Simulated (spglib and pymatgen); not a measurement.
## Sn(CO$_{2}$)$_{2}$ structure problem

```yaml
crystal:
  lattice:
    - [5.28066, -2.89959, 0.00000]
    - [5.28066, 2.89959, 0.00000]
    - [-4.89955, 0.00000, 6.94712]
  atoms:
    - { symbol: Sn, position: [0.10166, 0.89834, 0.25000] }
    - { symbol: Sn, position: [0.89834, 0.10166, 0.75000] }
    - { symbol: C, position: [0.09636, 0.50618, 0.46836] }
    - { symbol: C, position: [0.90364, 0.49382, 0.53164] }
    - { symbol: C, position: [0.49382, 0.90364, 0.03164] }
    - { symbol: C, position: [0.50618, 0.09636, 0.96836] }
    - { symbol: O, position: [0.87793, 0.26183, 0.46270] }
    - { symbol: O, position: [0.12207, 0.73817, 0.53730] }
    - { symbol: O, position: [0.73817, 0.12207, 0.03730] }
    - { symbol: O, position: [0.26183, 0.87793, 0.96270] }
    - { symbol: O, position: [0.21520, 0.28884, 0.35413] }
    - { symbol: O, position: [0.78480, 0.71116, 0.64587] }
    - { symbol: O, position: [0.71116, 0.78480, 0.14587] }
    - { symbol: O, position: [0.28884, 0.21520, 0.85413] }
```

Problem. Give the reciprocal lattice vectors (with 2π) and the volume of the Brillouin zone.

Solution. rows in 1/Å:
```
 0.5949  -1.0835   0.4196
 0.5949   1.0835   0.4196
 0.0000   0.0000   0.9044
```

Zone volume 1.166 Å⁻³.

Problem. How many irreducible k-points remain of a Γ-centred 6×6×4 mesh, with time reversal?

Solution. 47 of 144.

Structure: Materials Project mp-542769, relaxed with DFT. Worked out with spglib and pymatgen to 0.01 Å.
